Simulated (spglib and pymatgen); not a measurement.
## IrO3 structure problem

Given:

```cif
data_Ir4O12
_chemical_formula_sum 'Ir4 O12'
_space_group_name_H-M_alt 'P 1'
_space_group_IT_number 1
_cell_length_a 5.05248
_cell_length_b 5.05248
_cell_length_c 7.28695
_cell_angle_alpha 90.000
_cell_angle_beta 90.000
_cell_angle_gamma 91.268
loop_
_space_group_symop_operation_xyz
  'x, y, z'
loop_
_atom_site_label
_atom_site_type_symbol
_atom_site_fract_x
_atom_site_fract_y
_atom_site_fract_z
_atom_site_occupancy
Ir1 Ir 0.00000 0.50000 0.50000 1
Ir2 Ir 0.00000 0.50000 0.00000 1
Ir3 Ir 0.50000 0.00000 0.50000 1
Ir4 Ir 0.50000 0.00000 0.00000 1
O1 O 0.33171 0.33171 0.50000 1
O2 O 0.66829 0.66829 0.50000 1
O3 O 0.66829 0.66829 0.00000 1
O4 O 0.33171 0.33171 0.00000 1
O5 O 0.16620 0.83380 0.07290 1
O6 O 0.83380 0.16620 0.92710 1
O7 O 0.83380 0.16620 0.57290 1
O8 O 0.16620 0.83380 0.42710 1
O9 O 0.05061 0.59351 0.75000 1
O10 O 0.94939 0.40649 0.25000 1
O11 O 0.59351 0.05061 0.25000 1
O12 O 0.40649 0.94939 0.75000 1
```

Reduce this cell to its standard setting and name the space group.

Orthorhombic, point group mmm, Pearson symbol oS32; the primitive cell holds 16 atoms. Sites, in one of the equivalent choices of origin:

Space group Cmcm (No. 63); a = 7.0658 Å, b = 7.2239 Å, c = 7.2870 Å, α = β = γ = 90.00°

```csv
atom,site,symmetry,x,y,z
Ir,8d,-1,0.2500,0.2500,0.0000
O,8e,2..,0.3317,0.0000,0.0000
O,8f,m..,0.0000,0.1662,0.5729
O,8g,..m,0.1779,0.2286,0.2500
```

Coordinates from mp-1097041 of the Materials Project (computed, not measured). Worked out with spglib and pymatgen to 0.01 Å.
